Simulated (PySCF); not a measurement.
Gas-phase reaction: Sn(OH)2 + 3 O → SnO + 2 HO2

Energies from PySCF (xtb for GFN2), thermal terms from the rigid-rotor harmonic-oscillator model, ideal gas at 1 bar. † marks an energy on the PBE0/def2-TZVP geometry and frequencies; other levels use their own. CCSD(T) freezes the core. Open shells (unrestricted): O (multiplicity 3), HO2 (multiplicity 2); the rest are closed-shell singlets. GFN2 has no spin-polarisation term. Spin-orbit splitting is ignored; it lowers the true energy and changes the entropy of O. Sn: scalar-relativistic def2 core potential, no spin-orbit coupling. Sn(OH)2: computed as isolated molecules; such fragments, hydroxides, amides, oligomers or adducts are transient or little studied in the gas. CCSD(T) isn't extrapolated to the basis-set limit. Warning, large T1 diagnostic: SnO (CCSD(T)/def2-SVP†, CCSD(T)/def2-TZVPP†).

| level | ΔH°(298 K), kJ |
|---|---|
| BLYP/def2-TZVP† | [?] |
| CCSD(T)/def2-SVP† | -246 |
| CCSD(T)/def2-TZVPP† | -272 |
| GFN2-xTB | -1239 |
| M06-2X/def2-TZVP† | [?] |

Q: What belongs in the gaps?

A: 
- BLYP/def2-TZVP†, ΔH°(298 K), kJ: -441
- M06-2X/def2-TZVP†, ΔH°(298 K), kJ: -276
